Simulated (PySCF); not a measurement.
Gas-phase reaction: 2 SiOCl2 → 2 Si + 2 Cl2 + O2

Energies from PySCF (xtb for GFN2), thermal terms from the rigid-rotor harmonic-oscillator model, ideal gas at 1 bar. † marks an energy on the PBE0/def2-TZVP geometry and frequencies; other levels use their own. MP2 freezes the core. 6-31G* has spherical d functions here. Open shells (unrestricted): Si (multiplicity 3), O2 (multiplicity 3); the rest are closed-shell singlets. GFN2 has no spin-polarisation term. Spin-orbit splitting is ignored; it lowers the true energy and changes the entropy of Si. B3LYP is the form with VWN-RPA correlation. SiOCl2: computed as isolated molecules; such fragments, hydroxides, amides, oligomers or adducts are transient or little studied in the gas. MP2 isn't extrapolated to the basis-set limit.

```
level             ΔH°(298 K), kJ
----------------  --------------
B3LYP/def2-TZVP†      (withheld)
BLYP/def2-TZVP†             1703
GFN2-xTB                    2229
HF/6-31G*                   1443
MP2/def2-SVP†               1756
MP2/def2-TZVPP†       (withheld)
PBE/def2-SVP                1696
PBE0/def2-QZVP†       (withheld)
PBE0/def2-SVP†        (withheld)
LDA/def2-TZVP†              1909
```

**Question.** Fill in the missing entries.

**Answer.** 
- B3LYP/def2-TZVP†, ΔH°(298 K), kJ: 1734
- MP2/def2-TZVPP†, ΔH°(298 K), kJ: 1887
- PBE0/def2-QZVP†, ΔH°(298 K), kJ: 1753
- PBE0/def2-SVP†, ΔH°(298 K), kJ: 1694
